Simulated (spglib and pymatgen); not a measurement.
BePd₃: orthorhombic, a = 2.8544 Å, b = 9.6430 Å, c = 7.6325 Å, α = 90.00°, β = 90.00°, γ = 90.00°.

Problem. Compute d for (3 3 -1) and (-1 -1 3) and their interplanar angle.

Solution. d(3 3 -1) = 0.906 Å, d(-1 -1 3) = 1.863 Å, angle between normals 139.7°; both lie in the zone [1 -1 0].

Problem. Give the spacings of the planes (213) and (331) and the angle between them.

Solution. d(213) = 1.234 Å, d(331) = 0.906 Å, angle between normals 23.5°; both lie in the zone [-8 7 3].

Problem. Give the spacings of the planes (-2 3 3) and (-1 -1 3) and the angle between them.

Solution. d(-2 3 3) = 1.161 Å, d(-1 -1 3) = 1.863 Å, angle between normals 37.3°; both lie in the zone [12 3 5].

Structure: Materials Project mp-13453, relaxed with DFT. Worked out with spglib and pymatgen to 0.01 Å.
